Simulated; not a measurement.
## Ga1-xInxP: energy of mixing

What does it cost to mix the two end members?

Calculated with an electronic-structure code, PBEsol, PAW files of the set soft_1, cutoff 600 eV, Fermi–Dirac smearing 0.02 eV, k-mesh 4×4×4, no spin polarisation, no spin-orbit coupling.

Each composition is one ordered cell of the zinc blende structure with 8 sites to fill (x is the share of In on the Ga sites), chosen so that its near-neighbour pairs are as close to random as the cell allows, with cell and atoms relaxed. The cell at x = 0.125: a = 7.7722 Å, b = 7.7722 Å, c = 7.7722 Å, α = 60.00°, β = 60.00°, γ = 60.00°.

```
atom       x       y       z
  In  0.0000  0.0000  0.0000
  Ga  0.0001  0.0001  0.4999
  Ga  0.0001  0.4999  0.0001
  Ga  0.0001  0.4999  0.4999
  Ga  0.4999  0.0001  0.0001
  Ga  0.4999  0.0001  0.4999
  Ga  0.4999  0.4999  0.0001
  Ga  0.5000  0.5000  0.5000
   P  0.3750  0.3750  0.3750
   P  0.3750  0.3750  0.8750
   P  0.3750  0.8750  0.3750
   P  0.3906  0.8698  0.8698
   P  0.8750  0.3750  0.3750
   P  0.8698  0.3906  0.8698
   P  0.8698  0.8698  0.3906
   P  0.8698  0.8698  0.8698
```

```csv
x,formula,space group,mixing energy for each mixed site (meV)
0,GaP,F-43m,0.0
0.125,InGa7P8,F-43m,30.6
0.25,InGa3P4,Amm2,51.9
0.375,In3Ga5P8,R3m,65.5
0.5,InGaP2,Ima2,60.7
0.75,In3GaP4,Amm2,45.9
0.875,In7GaP8,F-43m,24.9
1,InP,F-43m,0.0
```

**Question.** Fit the trend and give the value at x = 0.625, a row left out above.

The law is y = (1 − x) y0 + x y1 − b x(1 − x). With w = x(1 − x) and δ the distance of each inner row from the straight line, b = −Σδw/Σw².

| x | w | δ |
| --- | --- | --- |
| 0.125 | 0.1094 | 30.6 |
| 0.25 | 0.1875 | 51.9 |
| 0.375 | 0.2344 | 65.5 |
| 0.5 | 0.2500 | 60.7 |
| 0.75 | 0.1875 | 45.9 |
| 0.875 | 0.1094 | 24.9 |

Σδw = 54.93 and Σw² = 0.2117, so b = −260 meV. At x = 0.625 the law gives 60.8 meV. The run itself gives 62.2 meV, so the estimate misses by 1.4 meV; the fitted rows themselves lie up to 4.7 meV off the law.

The interaction parameter of a regular solution is Ω = −b = 260 meV for each mixed site. It is positive, and Ω/2k_B = 1506 K is the top of the miscibility gap in that model, a rough figure that leaves out vibrations, ordering and substrate strain.

One small ordered cell stands for each composition, so a random alloy may differ.

Wall times in the study that this comes from, which may hold more runs than are used here (cell relaxation and bands, PBEsol, 16 atoms, k-mesh 4×4×4, cutoff 600 eV), on shared hosts:

| formula | hardware | wall time |
| --- | --- | --- |
| GaP | 4 threads of Arm Neoverse N1 | 2 min |
| InGa7P8 | 4 threads of Arm Neoverse V2 | 98 s |
| InGa3P4 | 4 threads of Arm Neoverse V1 | 3.7 min |
| In3Ga5P8 | 4 threads of Intel Xeon 6975P-C (Granite Rapids) | 86 s |
| InGaP2 | 4 threads of Arm Neoverse V1 | 4.1 min |
| In5Ga3P8 | 4 threads of Arm Neoverse V2 | 2.4 min |
| In3GaP4 | 4 threads of Arm Neoverse V1 | 3.5 min |
| In7GaP8 | 4 threads of Arm Neoverse V1 | 1.8 min |
| InP | 4 threads of AMD EPYC 9R14 (Zen 4) | 42 s |

[Logs are printed without paths, hosts, clocks, repeated set-up lines and the standing remarks that a program may print on its own settings, such as how far it seeks lower states.]
